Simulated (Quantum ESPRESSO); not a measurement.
# Quantum ESPRESSO run on RuSi (P1, 8 atoms in the cell): self-consistent single point

Computed with revPBE, GBRV 1.5 ultrasoft (PBE) pseudopotentials (plane waves; Quantum ESPRESSO 7.5).

This input was run:

```fortran
&control
 calculation = 'scf',
 prefix = 'pwscf',
 outdir = './tmp',
 pseudo_dir = './',
 tprnfor = .true.,
 tstress = .true.,
/
&system
 ibrav = 0,
 nat = 8,
 ntyp = 2,
 ecutwfc = 40,
 ecutrho = 320,
 occupations = 'smearing',
 smearing = 'fd',
 degauss = 0.00147,
 input_dft = 'revpbe',
/
&electrons
 conv_thr = 1.0e-11,
 mixing_beta = 0.3,
/
ATOMIC_SPECIES
Si    28.0850  si_pbe_v1.uspp.F.UPF
Ru   101.0700  ru_pbe_v1.2.uspp.F.UPF
ATOMIC_POSITIONS crystal
Si    0.1585640000    0.3321640000    0.6550740000
Si    0.6608270000    0.1596980000    0.3389020000
Si    0.8477150000    0.8412520000    0.8329550000
Si    0.3380430000    0.6645870000    0.1716200000
Ru    0.8736190000    0.6233590000    0.3725680000
Ru    0.3644030000    0.8749130000    0.6256570000
Ru    0.1319590000    0.1244130000    0.1313790000
Ru    0.6248710000    0.3796160000    0.8718440000
K_POINTS automatic
3 3 3  0 0 0
CELL_PARAMETERS angstrom
   4.7000000000     0.0000000000     0.0000000000
   0.0000000000     4.7000000000     0.0000000000
   0.0000000000     0.0000000000     4.7000000000
```

Log, with long lists cut:

```
     G-vector sticks info
     --------------------
     sticks:   dense  smooth     PW     G-vecs:    dense   smooth      PW
     Sum        2009     997    293                67691    23847    3695

     bravais-lattice index     =            0
     lattice parameter (alat)  =       8.8817  a.u.
     unit-cell volume          =     700.6323 (a.u.)^3
     number of atoms/cell      =            8
     number of atomic types    =            2
     number of electrons       =        80.00
     number of Kohn-Sham states=           48
     kinetic-energy cutoff     =      40.0000  Ry
     charge density cutoff     =     320.0000  Ry
     scf convergence threshold =      1.0E-11
     mixing beta               =       0.3000
     number of iterations used =            8  plain     mixing
     Exchange-correlation= REVPBE
                           (   1   4   4   4   0   0   0)

     crystal axes: (cart. coord. in units of alat)
               a(1) = (   1.000000   0.000000   0.000000 )
               a(2) = (   0.000000   1.000000   0.000000 )
               a(3) = (   0.000000   0.000000   1.000000 )

     reciprocal axes: (cart. coord. in units 2 pi/alat)
               b(1) = (  1.000000  0.000000  0.000000 )
               b(2) = (  0.000000  1.000000  0.000000 )
               b(3) = (  0.000000  0.000000  1.000000 )

     ./si_pbe_v1.uspp.F.UPF
     Pseudo is Ultrasoft + core correction, Zval =  4.0
     Using radial grid of  899 points,  6 beta functions with:
     Q(r) pseudized with  8 coefficients,  rinner =    0.900   0.900   0.900
                                                       0.900   0.900

     ./ru_pbe_v1.2.uspp.F.UPF
     Pseudo is Ultrasoft + core correction, Zval = 16.0
     Using radial grid of  967 points,  6 beta functions with:
     Q(r) pseudized with  8 coefficients,  rinner =    1.300   1.300   1.300
                                                       1.300   1.300

     atomic species   valence    mass     pseudopotential
     Si                4.00    28.08500     Si( 1.00)
     Ru               16.00   101.07000     Ru( 1.00)

     No symmetry found

   Cartesian axes

     site n.     atom                  positions (alat units)
         1        Si     tau(   1) = (   0.1585640   0.3321640   0.6550740  )
         2        Si     tau(   2) = (   0.6608270   0.1596980   0.3389020  )
         3        Si     tau(   3) = (   0.8477150   0.8412520   0.8329550  )
         4        Si     tau(   4) = (   0.3380430   0.6645870   0.1716200  )
         5        Ru     tau(   5) = (   0.8736190   0.6233590   0.3725680  )
         6        Ru     tau(   6) = (   0.3644030   0.8749130   0.6256570  )
         7        Ru     tau(   7) = (   0.1319590   0.1244130   0.1313790  )
         8        Ru     tau(   8) = (   0.6248710   0.3796160   0.8718440  )

     number of k points=    14  Fermi-Dirac smearing, width (Ry)=  0.0015
                       cart. coord. in units 2pi/alat
        k(    1) = (   0.0000000   0.0000000   0.0000000), wk =   0.0740741
        k(    2) = (   0.0000000   0.0000000   0.3333333), wk =   0.1481481
        k(    3) = (   0.0000000   0.3333333   0.3333333), wk =   0.1481481
   [... 11 lines left out ...]

     Dense  grid:    67691 G-vectors     FFT dimensions: (  54,  54,  54)

     Smooth grid:    23847 G-vectors     FFT dimensions: (  36,  36,  36)

     Initial potential from superposition of free atoms

     starting charge      75.9973, renormalised to      80.0000

     negative rho (up, down):  3.054E-01 0.000E+00

     Self-consistent Calculation

     iteration #  1     ecut=    40.00 Ry     beta= 0.30
     Davidson diagonalization with overlap
     ethr =  1.00E-02,  avg # of iterations =  2.6

     negative rho (up, down):  3.054E-01 0.000E+00

     total energy              =    -814.52750542 Ry
     estimated scf accuracy    <       7.20853217 Ry

     iteration #  2     ecut=    40.00 Ry     beta= 0.30
     Davidson diagonalization with overlap
     ethr =  9.01E-03,  avg # of iterations =  2.0

     negative rho (up, down):  3.045E-01 0.000E+00

     total energy              =    -815.90014165 Ry
     estimated scf accuracy    <       0.36691550 Ry

     iteration #  3     ecut=    40.00 Ry     beta= 0.30
     Davidson diagonalization with overlap
     ethr =  4.59E-04,  avg # of iterations =  2.0

     negative rho (up, down):  3.041E-01 0.000E+00

     total energy              =    -815.89078129 Ry
     estimated scf accuracy    <       0.09843483 Ry

   [... 12 blocks of this kind left out ...]

     iteration # 16     ecut=    40.00 Ry     beta= 0.30
     Davidson diagonalization with overlap
     ethr =  3.61E-13,  avg # of iterations =  2.0

     negative rho (up, down):  3.033E-01 0.000E+00

     total energy              =    -815.90142719 Ry
     estimated scf accuracy    <          2.3E-11 Ry

     iteration # 17     ecut=    40.00 Ry     beta= 0.30
     Davidson diagonalization with overlap
     ethr =  1.00E-13,  avg # of iterations =  1.5

     negative rho (up, down):  3.033E-01 0.000E+00

     End of self-consistent calculation

          k = 0.0000 0.0000 0.0000 (  2945 PWs)   bands (ev):

   -54.3546 -54.3137 -54.3016 -54.2690 -24.6103 -24.6084 -24.5548 -24.4310
   -24.4052 -24.4018 -24.3898 -24.2570 -24.2320 -24.2029 -24.1710 -24.1559
     5.8702   9.9081  10.0636  10.0879  12.8702  12.9861  13.0040  13.7134
    13.8051  13.8524  13.9449  14.6116  14.6368  14.6740  14.7068  14.7485
    15.8791  15.9866  16.0500  17.8639  17.8834  17.9394  18.0992  18.1359
    19.3958  19.4472  19.4745  21.5202  21.6095  21.6603  22.8216  23.0017

          k = 0.0000 0.0000 0.3333 (  2986 PWs)   bands (ev):

   -54.3469 -54.3182 -54.3049 -54.2689 -24.6319 -24.5959 -24.5263 -24.4617
   -24.4435 -24.4194 -24.3188 -24.2521 -24.2183 -24.2047 -24.1796 -24.1699
     6.6364   8.4733  10.1854  10.6963  11.8958  12.8150  13.4419  13.4917
    13.8014  13.9876  14.4048  14.6338  14.7397  14.8100  15.1275  15.2362
    15.7507  16.0489  16.2500  16.7181  17.3857  17.7438  18.0999  18.3715
    18.7625  19.0380  20.3966  21.0695  21.2516  21.7266  22.3586  23.1219

   [... 12 blocks of this kind left out ...]

     the Fermi energy is    18.5402 ev

!    total energy              =    -815.90142719 Ry
     estimated scf accuracy    <          7.1E-12 Ry
     smearing contrib. (-TS)   =      -0.00000139 Ry
     internal energy E=F+TS    =    -815.90142580 Ry

     The total energy is F=E-TS. E is the sum of the following terms:
     one-electron contribution =    -253.64804553 Ry
     hartree contribution      =     176.65796150 Ry
     xc contribution           =    -122.19789676 Ry
     ewald contribution        =    -616.71344501 Ry

     convergence has been achieved in  17 iterations

     negative rho (up, down):  3.033E-01 0.000E+00

     Forces acting on atoms (cartesian axes, Ry/au):

     atom    1 type  1   force =     0.00610197    0.01015017    0.02104274
     atom    2 type  1   force =     0.00265453    0.00344858   -0.00843739
     atom    3 type  1   force =    -0.02334034   -0.00360670    0.00341095
     atom    4 type  1   force =     0.00832542   -0.01654763   -0.02464373
     atom    5 type  2   force =    -0.02474517    0.02306284   -0.01144375
     atom    6 type  2   force =     0.03151807   -0.01602551    0.03066713
     atom    7 type  2   force =    -0.01388084    0.02293390   -0.00730652
     atom    8 type  2   force =     0.01336636   -0.02341566   -0.00328943

     Total force =     0.084668     Total SCF correction =     0.000006

     negative rho (up, down):  3.033E-01 0.000E+00
          total   stress  (Ry/bohr**3)                   (kbar)     P=       82.33
   0.00044026  -0.00002571   0.00000748           64.76       -3.78        1.10
  -0.00002571   0.00059656   0.00002227           -3.78       87.76        3.28
   0.00000748   0.00002227   0.00064225            1.10        3.28       94.48

   JOB DONE.
```

The run converged in 17 iterations.

The starting cell has typed, rounded lattice constants, without a prior relaxation at this level. Its atoms were displaced at random from the sites of space group no. 198. With a pressure of about 8 GPa the cell is away from its equilibrium volume at this level. Forces in this geometry exceed 1 eV/Å.

Cost on one core of a shared machine: roughly 50 s.
